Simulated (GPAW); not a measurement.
How the form of the self-energy moves the gap of KCl (Sylvite). The structure is cubic, space group Fm-3m (No. 225). Conventional cell: a = 6.293 Å, b = 6.293 Å, c = 6.293 Å, α = 90.00°, β = 90.00°, γ = 90.00°. K has 6 Cl at 3.15 Å nearest. Nearest to Cl lie 6 K at 3.15 Å. Farther neighbours and most contacts between anions are not listed. The calculation used DFT, PBE, plane waves, PAW (and 3 further levels or steps) in GPAW 26.7.0, with cutoff 450 eV, GPAW PAW setups 1.2.1 data release, 4×4×4 k-mesh, nbands 410 in one of its runs. The G0W0, Godby-Needs plasmon pole is 7.936 eV. The one-shot HSE06 is 6.471 eV, the G0W0, extrapolated in the cutoff is 8.168 eV and the one-shot PBE0 is 7.248 eV. The G0W0, full frequency, Hilbert transform is 8.009 eV. The known limits are not at the basis limit. It took 6 runs, 7.6 min in all on 4 MPI ranks of Arm Neoverse V1, shared host (the runs of this entry). One-shot HSE06: −1.465 eV against G0W0, Godby-Needs plasmon pole. G0W0, extrapolated in the cutoff: +0.231 eV against G0W0, Godby-Needs plasmon pole, at other bands or cutoff, so not like for like. The cell and positions come from the Crystallography Open Database and are kept as given unless a step says otherwise. Bands and cutoff are finite, so the gap is not at the basis limit. The miss can reach some tenths of an eV and take either sign; the mesh is an error of its own. The program warns of a poor linear fit in the extrapolation of some level, so the extrapolated values are rough.

```xyz
2
Lattice="0.0000 3.1465 3.1465 3.1465 0.0000 3.1465 3.1465 3.1465 0.0000" Properties=species:S:1:pos:R:3 pbc="T T T"
K     0.0000    0.0000    0.0000
Cl    3.1465    3.1465    3.1465
```

[Paths, hosts, dates, memory and timing lines, banners, echoed tables and standing remarks are left out of the program output.]

[Logs are printed without paths, hosts, clocks, repeated set-up lines and the standing remarks that a program may print on its own settings, such as how far it seeks lower states.]

[Runs of the session that timed out or met a known fault of the program may be left out.]

[Hosts, paths, dates, database ids (printed as entryN), source tags and the programs' standing remarks are cut or masked in the printed files.]
